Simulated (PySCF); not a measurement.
Gas-phase reaction: 2 SnH₄ + Cl₂ = 2 SnHCl + 6 H

Computed with PySCF (xtb for GFN2) and rigid-rotor harmonic-oscillator thermochemistry at 1 bar. † marks an energy on the PBE0/def2-TZVP geometry and frequencies; other levels use their own. Open shells (unrestricted): H (multiplicity 2); the rest are closed-shell singlets. GFN2 has no spin-polarisation term. Sn: scalar-relativistic def2 core potential, no spin-orbit coupling. SnHCl: computed as isolated molecules; such fragments, hydroxides, amides, oligomers or adducts are transient or little studied in the gas.

HF/def2-TZVP† gives ΔH°(298 K) = 714 kJ.

Question: What do PBE0/def2-QZVP†, PBE/def2-SVP, GFN2-xTB give?

Answer: PBE0/def2-QZVP†: 1000 kJ; PBE/def2-SVP: 961 kJ; GFN2-xTB: 1120 kJ. For scale, ΔH°(298 K) is 714 kJ at this level, 1043 kJ at ωB97M-V/def2-TZVP†, and runs from 714 to 1174 kJ over the 18 levels computed.
